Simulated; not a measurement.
# Bands, cutoff and cost in G0W0 for GeH (chair-type functionalised monolayer), part 2 of 2

Aim: see how the G0W0 gap of GeH (chair-type functionalised monolayer) on LDA moves with empty bands and screening cutoff, and what each rung costs.

G0W0 on LDA, plane waves, PAW; PAW set soft_1. Known limits of the many-body steps: not at the basis limit; coarse mesh for a sheet; no spin-orbit coupling.

So far. Step 5 (2018 empty bands, screening to 165 eV): Against the run with 6×6×1 mesh, 1098 empty bands, screening to 110 eV, PAW set soft_1 files, the gap moves by −0.05 eV.

**6. Changing the k mesh: 3×3×1 mesh, 510 empty bands, screening to 66 eV, PAW set soft_1 files**

Only the mesh changes. It samples the long-range screening, which converges on its own terms. Bands and cutoff differ from the step before, so it is read against an earlier run that matches them.

Input file input.yaml:

```yaml
crystal:
  lattice:
    - [3.9656224036, 0.0, 0.0]
    - [-1.9828112018, 3.4343297434, 0.0]
    - [0.0, 0.0, 30.8]
  atoms:
    - { symbol: Ge, position: [0.3333333333, 0.6666666667, 0.5118603261] }
    - { symbol: Ge, position: [0.6666666667, 0.3333333333, 0.4881396739] }
    - { symbol: H, position: [0.3333333333, 0.6666666667, 0.5618823602] }
    - { symbol: H, position: [0.6666666667, 0.3333333333, 0.4381176398] }
  periodic: [true, true, false]
kpoints:
  mp_grid: { grid: [3, 3, 1] }
hamiltonian:
  xc: lda
  pseudopotentials: { kind: paw, paw: { folder: soft_1 }, xc_functional: pbe }
scf:
  occupations: { method: fixed }
gw:
  n_empty_bands: 510
  ecut_chi: 66.0
  qp_bands: [v2, c2]
  qp_kpoints: band_edges
  screening: { model: contour_deformation }
```

Command:

```console
$ dft run input.yaml --threads 2 --pin off --max-ram 73728MiB --backend cuda --events-out ev --progress --plain --runs-dir out --devices 1 --max-vram 13GiB
```

Numbers of over 12 decimals in the logs are rounded to 6 here.

The program printed:

```text
GPUs: using 1 of 1 available (devices: 1).
[...]
GPU FFT provider: cuFFT
GPU libraries: cuBLAS 13.8.2, cuFFT 12.4.0, cuSOLVER 12.3.4
Crystal: 4 atoms, lattice volume = 419.473 Å³
Basis set: ecut = 420 eV, 8275 PW (Γ)
Bands: 19, of which v1, the nominal top of the filled ones, is band 15 counted from 1 (14 counted from 0)
Symmetry: 12 space group operations
[...]
k-points: 3 of 9
[...]
0    16     -3.6685    -9.7294    -4.1318   -14.5940  0.6948    -2.8925    -2.9356  root
     0    17     -1.1811    -3.3393    -2.7963    -6.3367  0.7446    -0.9775    -0.9800  root
     1    14     -7.5171   -16.0921     2.7934   -12.6964  0.6715    -8.1461    -8.1194  root
     1    15     -6.2089   -15.7394     1.9238   -13.6628  0.6784    -6.3628    -6.3617  root
     1    16     -2.8634    -7.4205    -4.0370   -11.9211  0.6979    -2.3857    -2.3998  root
     1    17     -0.8111    -4.5939    -3.7337    -8.6855  0.6633    -0.4751    -0.4532  root
[key lines of the parts left out:]
SCF converged after 7 iterations
Free energy (F): -8461.652021 eV
Fermi energy:    -4.874254 eV
```

The job ended after 9.6 s (1 × NVIDIA H100 80GB HBM3 (shared by 6 runs) with 2 threads of AMD EPYC 7R13 (Zen 3), shared host; peak memory 1.6 GiB).

Numbers from this step:

| Property | Result |
| --- | --- |
| bands summed | 525 |
| plane waves in the screening matrix | 539 |
| G0W0 gap on the mesh | 2.032 eV |
| k of the valence top | 0, 0, 0 |
| k of the conduction bottom | 0, 0, 0 |
| starting gap on the mesh | 1.206 eV |
| least direct G0W0 gap on the computed points | 2.032 eV |

Against the run with 6×6×1 mesh, 510 empty bands, screening to 66 eV, PAW set soft_1 files, the gap moves by −0.34 eV, while the start moved by −0.04 eV.

**7. Changing the k mesh: 9×9×1 mesh, 510 empty bands, screening to 66 eV, PAW set soft_1 files**

Changes to input.yaml since step 6:

```diff
@@ -12,3 +12,3 @@
 kpoints:
-  mp_grid: { grid: [3, 3, 1] }
+  mp_grid: { grid: [9, 9, 1] }
 hamiltonian:
```

The program printed:

```text
GPUs: using 1 of 1 available (devices: 1).
[...]
GPU FFT provider: cuFFT
GPU libraries: cuBLAS 13.8.2, cuFFT 12.4.0, cuSOLVER 12.3.4
Crystal: 4 atoms, lattice volume = 419.473 Å³
Basis set: ecut = 420 eV, 8275 PW (Γ)
Bands: 19, of which v1, the nominal top of the filled ones, is band 15 counted from 1 (14 counted from 0)
Symmetry: 12 space group operations
[...]
k-points: 12 of 81
[...]
3    14     -7.5820   -16.1885     2.5377   -12.7140  0.7002    -8.6156    -8.5189  root ?
[...]
5    14     -7.3589   -15.4821     1.5725   -13.4718  0.6890    -7.8079    -7.7966  root
     5    15     -5.8709   -15.0321     0.9182   -13.7105  0.7206    -6.2842    -6.2743  root
     5    16     -1.7994    -9.4511    -3.6148   -13.9658  0.7242    -0.8115    -0.8995  root
     5    17     -1.3115    -6.0899    -3.3336   -10.1378  0.7416    -0.5532    -0.5974  root
[key lines of the parts left out:]
SCF converged after 7 iterations
Free energy (F): -8462.066669 eV
Fermi energy:    -4.977607 eV
```

The job ended after 39 s (1 × NVIDIA H100 80GB HBM3 (shared by 6 runs) with 2 threads; peak memory 2.6 GiB).

This step gave:

```
bands summed                                 : 525
plane waves in the screening matrix          : 539
G0W0 gap on the mesh                         : 2.534 eV
k of the valence top                         : 0, 0, 0
k of the conduction bottom                   : 0, 0, 0
starting gap on the mesh                     : 1.250 eV
least direct G0W0 gap on the computed points : 2.534 eV
```

Against the run with 3×3×1 mesh, 510 empty bands, screening to 66 eV, PAW set soft_1 files, the gap moves by +0.50 eV, while the start moved by +0.04 eV.

**8. Side by side**

Times are wall times on 1 × NVIDIA H100 80GB HBM3 (shared by 6 runs) with 2 threads of AMD EPYC 7R13 (Zen 3), shared host, good to a factor of about two.

```csv
mesh,files,frequency,bands summed,cutoff (eV),start (eV),G0W0 (eV),time,host memory (GiB)
6×6×1,PAW set soft_1,contour deformation,195,33,1.245,2.161,9 s,1.4
6×6×1,PAW set soft_1,contour deformation,525,66,1.245,2.370,21 s,2.1
6×6×1,PAW set soft_1,contour deformation,1113,110,1.245,2.391,38 s,3.7
6×6×1,PAW set soft_1,contour deformation,2033,165,1.245,2.341,2.1 min,8.0
3×3×1,PAW set soft_1,contour deformation,525,66,1.206,2.032,9.6 s,1.6
9×9×1,PAW set soft_1,contour deformation,525,66,1.250,2.534,39 s,2.6
```

How the two edges are built up, in eV (the quasiparticle level is the starting level plus Σx plus Σc less Vxc):

```csv
run,edge,start,Σx,Σc,Vxc,Z,QP
195 bands,valence top,-4.97,-15.65,1.23,-14.54,0.71,-4.85
195 bands,conduction bottom,-3.72,-10.47,-3.11,-14.62,0.72,-2.69
525 bands,valence top,-4.97,-15.65,0.85,-14.54,0.70,-5.23
525 bands,conduction bottom,-3.72,-10.47,-3.29,-14.62,0.71,-2.86
1113 bands,valence top,-4.97,-15.65,0.65,-14.54,0.70,-5.43
1113 bands,conduction bottom,-3.72,-10.47,-3.47,-14.62,0.71,-3.04
2033 bands,valence top,-4.97,-15.65,0.55,-14.54,0.70,-5.53
2033 bands,conduction bottom,-3.72,-10.47,-3.61,-14.62,0.71,-3.18
```

**9. Outcome**

| Quantity | Value |
| --- | --- |
| 195 bands, 33 eV | 2.161 eV |
| 525 bands, 66 eV | 2.370 eV |
| 1113 bands, 110 eV | 2.391 eV |
| 2033 bands, 165 eV | 2.341 eV |
| mesh and start | 6×6×1, LDA |

From 195 to 2033 bands the gap moves by +0.18 eV while the time grows 14-fold. Σc changes by −0.68 eV at the valence top and −0.50 eV at the conduction bottom, so the levels themselves move more than the gap between them. The gap turns back along the series, so no limit is drawn from it. On the 3×3×1 mesh in place of 6×6×1 the gap differs by −0.34 eV, of which −0.04 eV is already in the start. On the 9×9×1 mesh in place of 6×6×1 the gap differs by +0.16 eV, of which +0.005 eV is already in the start. The mesh in the plane is coarse for a sheet; gap and any exciton binding can still move on denser ones. The many-body steps are scalar-relativistic: spin-orbit coupling is not in them.

[Paths, hosts, dates, memory and timing lines, banners, echoed tables and standing remarks are left out of the program output.]

[Logs are printed without paths, hosts, clocks, repeated set-up lines and the standing remarks that a program may print on its own settings, such as how far it seeks lower states.]

[Runs of the session that timed out or met a known fault of the program may be left out.]

[Cells called generated may have been cut or substituted from an entry of the Crystallography Open Database or the Materials Project.]

[Hosts, paths, dates, database ids (printed as entryN), source tags and the programs' standing remarks are cut or masked in the printed files.]
